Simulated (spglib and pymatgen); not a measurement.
Simulated powder pattern, Co Kα, λ = 1.79026 Å (kinematic, ideal powder, no thermal factors, no anomalous dispersion; the 14 strongest lines at most, above 1 %, up to 2θ = 90°):

```
2θ (°)  I/Imax (%)
------  ----------
22.02          100
43.10           41
44.91          5.6
45.10           15
52.51           67
57.61           13
69.91          2.0
70.05           14
77.31           18
77.59           19
81.84           15
```

To which candidate does the pattern belong?
A) LiNiO2, P1 (No. 1), a = 4.9987 Å, b = 5.0158 Å, c = 5.0641 Å, α = 71.03°, β = 79.95°, γ = 60.93°
B) Li2NiO3, C2/m (No. 12), a = 4.8343 Å, b = 8.3664 Å, c = 4.9289 Å, α = γ = 90.00°, β = 109.33°
C) Li2NiO2, P-3m1 (No. 164), a = b = 3.0900 Å, c = 4.9887 Å, α = β = 90.00°, γ = 120.00°
D) LiNiO2, R-3m, hexagonal axes (No. 166), a = b = 2.8573 Å, c = 14.0616 Å, α = β = 90.00°, γ = 120.00°

D, LiNiO2, R-3m, hexagonal axes (No. 166), a = b = 2.8573 Å, c = 14.0616 Å, α = β = 90.00°, γ = 120.00°

Other candidates: Li2NiO3, DFT-relaxed, Materials Project mp-556550; Li2NiO2, DFT-relaxed, Materials Project mp-19308; LiNiO2, DFT-relaxed, Materials Project mp-2348641.

Coordinates from mp-25411 of the Materials Project (computed, not measured). Worked out with spglib and pymatgen to 0.01 Å.
